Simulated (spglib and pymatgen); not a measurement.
Space group Fm-3m (No. 225); a = b = c = 8.8952 Å, α = β = γ = 90.00°

| atom | site | symmetry | x | y | z |
|---|---|---|---|---|---|
| Cs | 8c | -43m | 0.2500 | 0.2500 | 0.2500 |
| Na | 4b | m-3m | 0.5000 | 0.5000 | 0.5000 |
| Mn | 4a | m-3m | 0.0000 | 0.0000 | 0.0000 |
| F | 24e | 4m.m | 0.0000 | 0.0000 | 0.2246 |

Task: Do the factor-group analysis of the Γ-point phonons.

Result: Point group m-3m, 10 atoms in the primitive cell, 30 modes. Γ = A1g + Eg + T1g + 2T2g + 5T1u + T2u. Acoustic: T1u. IR active: 4T1u. Raman active: A1g + Eg + 2T2g. Silent: T1g + T2u. (Labels as in phonopy's character tables, standard setting.)

Coordinates from mp-554302 of the Materials Project (computed, not measured). By spglib and pymatgen, symprec 0.01 Å.
